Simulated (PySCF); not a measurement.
Gas-phase reaction: 3 Si(OH)4 + 3 HF + O3 = 3 SiF(OH)3 + 3 H2O2

Energies from PySCF, thermal terms from the rigid-rotor harmonic-oscillator model, ideal gas at 1 bar. S°(298 K) at PBE0/def2-TZVP differs from the NASA 1993 table for H2O2 (-8 J/mol/K); whether the harmonic model or the table's entry is off was not settled. † marks an energy on the PBE0/def2-TZVP geometry and frequencies. MP2 and CCSD(T) freeze the core. All species are closed-shell singlets. No R ln 2 is added for the mirror-image form of SiF(OH)3, H2O2. SiF(OH)3: computed as isolated molecules; such fragments, hydroxides, amides, oligomers or adducts are transient or little studied in the gas. MP2 isn't extrapolated to the basis-set limit; its ΔH°(298 K) is 91.0 kJ in def2-SVP and 112.6 kJ in def2-TZVPP. CCSD(T) isn't extrapolated to the basis-set limit; its ΔH°(298 K) is 32.1 kJ in def2-SVP and 50.7 kJ in def2-TZVPP. The harmonic model lacks anharmonicity and excited electronic states, which grow with temperature; levels with a mode under 35 cm⁻¹ are left out. Strong static correlation: O3. Internal rotation in Si(OH)4, SiF(OH)3, H2O2 is treated as a harmonic vibration of one conformer, which makes the entropy rough. Warning, large T1 diagnostic: O3 (CCSD(T)/def2-SVP†).

```tsv
level	ΔE electronic, kJ	ΔH°(298 K), kJ	ΔS°(298 K), J/K	ΔG°(1800 K), kJ
BLYP/def2-TZVP†	25	42	-84	218
CCSD(T)/def2-SVP†	15	32	-84	208
M06-2X/def2-TZVP†	-28	-10	-84	166
MP2/def2-SVP†	74	91	-84	267
PBE0/def2-QZVP†	8	25	-84	201
PBE0/def2-SVP†	-23	-6	-84	171
ωB97M-V/def2-TZVP†	-16	1	-84	177
ωB97X-V/def2-TZVP†	-16	1	-84	177
```
ΔH° is lowest at M06-2X/def2-TZVP† and highest at MP2/def2-SVP†. No reference value is set beside these.
